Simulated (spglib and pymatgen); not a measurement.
## BaSrI$_{4}$: a form to analyse

Given:

```xyz
6
Lattice="2.9350 1.6945 9.3638 -2.9350 1.6945 9.3638 0.0000 -3.3891 9.3638" Properties=species:S:1:pos:R:3 pbc="T T T"
Ba     2.9350     1.6945     9.3638
Sr     0.0000     0.0000    14.0457
I      0.0000     0.0000    17.4954
I      0.0000     0.0000    10.5960
I      0.0000     0.0000    24.4650
I      0.0000     0.0000     3.6264
```

Q: Reduce this cell to its standard setting and name the space group.

A: Trigonal, point group -3m, Pearson symbol hR6; the primitive cell holds 6 atoms. Sites, in one of the equivalent choices of origin:

Space group R-3m, hexagonal axes (No. 166); a = 5.870 Å, b = 5.870 Å, c = 28.091 Å, α = 90.00°, β = 90.00°, γ = 120.00°

```
atom  site  symmetry       x       y       z
----  ----  --------  ------  ------  ------
Ba      3a       -3m  0.0000  0.0000  0.0000
Sr      3b       -3m  0.0000  0.0000  0.5000
I       6c        3m  0.0000  0.0000  0.3772
I       6c        3m  0.0000  0.0000  0.1291
```

The structure is the DFT-relaxed one (GGA, GGA+U or r2SCAN) of Materials Project entry mp-754852. Analysis: spglib and pymatgen, 0.01 Å.
